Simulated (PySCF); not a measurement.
Gas-phase reaction: W₂O₆ + O₂ + 4 H ⇌ 2 WO₂(OH)₂

Computed with PySCF (xtb for GFN2) and rigid-rotor harmonic-oscillator thermochemistry at 1 bar. † marks an energy on the PBE0/def2-TZVP geometry and frequencies; other levels use their own. CCSD(T) freezes the core. Open shells (unrestricted): O₂ (multiplicity 3), H (multiplicity 2); the rest are closed-shell singlets. GFN2 has no spin-polarisation term. W: scalar-relativistic def2 core potential, no spin-orbit coupling. W₂O₆: computed as isolated molecules; such fragments, hydroxides, amides, oligomers or adducts are transient or little studied in the gas. CCSD(T) isn't extrapolated to the basis-set limit. Warning, large T1 diagnostic: W₂O₆, WO₂(OH)₂ (CCSD(T)/def2-SVP†). Warning, point group unlike the PBE0 one: WO₂(OH)₂ (GFN2-xTB).

| level | ΔH°(298 K), kJ |
|---|---|
| BLYP/def2-TZVP† | ___ |
| CCSD(T)/def2-SVP† | -1404 |
| GFN2-xTB | -1842 |
| HF/def2-TZVP† | -1241 |
| M06-2X/def2-TZVP† | ___ |
| PBE/def2-TZVP† | -1421 |
| ωB97M-V/def2-TZVP† | ___ |

**Question.** What belongs in the gaps?

**Answer.** 
- BLYP/def2-TZVP†, ΔH°(298 K), kJ: -1443
- M06-2X/def2-TZVP†, ΔH°(298 K), kJ: -1497
- ωB97M-V/def2-TZVP†, ΔH°(298 K), kJ: -1487
